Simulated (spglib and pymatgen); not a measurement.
# SrGe3Ir: one structure

Space group I4mm (No. 107); a = b = 4.479 Å, c = 10.108 Å, α = β = γ = 90.00°

```csv
atom,site,symmetry,x,y,z
Sr,2a,4mm,0.0000,0.0000,0.0000
Ge,4b,2mm.,0.0000,0.5000,0.2539
Ge,2a,4mm,0.0000,0.0000,0.4117
Ir,2a,4mm,0.0000,0.0000,0.6496
```

### Question
Which reflections appear in the electron diffraction pattern down [101]?

### Answer
one of each Friedel pair, out to 0.98 1/Å (kinematic intensities, thin crystal, no double diffraction; above 0.5 % of the strongest):

```
hkl      g (1/Å)  d (Å)  I (%)
-------  -------  -----  -----
1 0 -1     0.244  4.095    6.2
020        0.446  2.240    100
2 0 -2     0.488  2.048    3.3
1 2 -1     0.509  1.965    3.3
1 -2 -1    0.509  1.965    3.3
2 2 -2     0.662  1.511    2.0
2 -2 -2    0.662  1.511    2.0
3 0 -3     0.733  1.365     10
3 2 -3     0.858  1.166    7.2
3 -2 -3    0.858  1.166    7.2
040        0.893  1.120     25
1 4 -1     0.926  1.080    1.1
1 -4 -1    0.926  1.080    1.1
4 0 -4     0.977  1.024    2.1
```

Structure: Materials Project mp-1068235, relaxed with DFT. By spglib and pymatgen, symprec 0.01 Å.
